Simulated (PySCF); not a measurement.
Gas-phase reaction: 2 BH₂Cl + Cl₂ + 4 O + 2 BCl₂ = 4 BCl₂OH

Method: PySCF energies (xtb for GFN2) plus ideal-gas RRHO corrections (1 bar). † marks an energy on the PBE0/def2-TZVP geometry and frequencies; other levels use their own. MP2 and CCSD(T) freeze the core. 6-31G* has spherical d functions here. Open shells (unrestricted): O (multiplicity 3, electronic degeneracy 9), BCl₂ (multiplicity 2); the rest are closed-shell singlets. GFN2 has no spin-polarisation term. Spin-orbit splitting is ignored; it lowers the true energy and changes the entropy of O. B3LYP is the form with VWN-RPA correlation. BH₂Cl, BCl₂OH: computed as isolated molecules; such fragments, hydroxides, amides, oligomers or adducts are transient or little studied in the gas. MP2 isn't extrapolated to the basis-set limit; its ΔH°(298 K) is -3264.0 kJ in def2-SVP and -3320.4 kJ in def2-TZVPP. CCSD(T) isn't extrapolated to the basis-set limit; its ΔH°(298 K) is -3087.3 kJ in def2-SVP and -3131.6 kJ in def2-TZVPP. The harmonic model lacks anharmonicity and excited electronic states, which grow with temperature; levels with a mode under 35 cm⁻¹ are left out. Internal rotation in BCl₂OH is treated as a harmonic vibration of one conformer, which makes the entropy rough.

```tsv
level	ΔE electronic, kJ	ΔH°(298 K), kJ	ΔS°(298 K), J/K	ΔG°(800 K), kJ
B3LYP/6-31G*	-3140	-3076	-697	-2515
CCSD(T)/def2-SVP†	-3155	-3087	-696	-2528
GFN2-xTB	-4278	-4226	-681	-3680
HF/6-31G*	-2233	-2161	-702	-1595
HF/def2-TZVP†	-2284	-2217	-696	-1657
M06-2X/def2-TZVP†	-3280	-3213	-696	-2653
MP2/def2-SVP†	-3331	-3264	-696	-2704
PBE0/def2-QZVP†	-3236	-3168	-696	-2609
PBE0/def2-TZVP	-3223	-3155	-696	-2595
r2SCAN/def2-TZVP†	-3253	-3185	-696	-2626
```
ΔH° is lowest at GFN2-xTB and highest at HF/6-31G*. No reference value is set beside these.
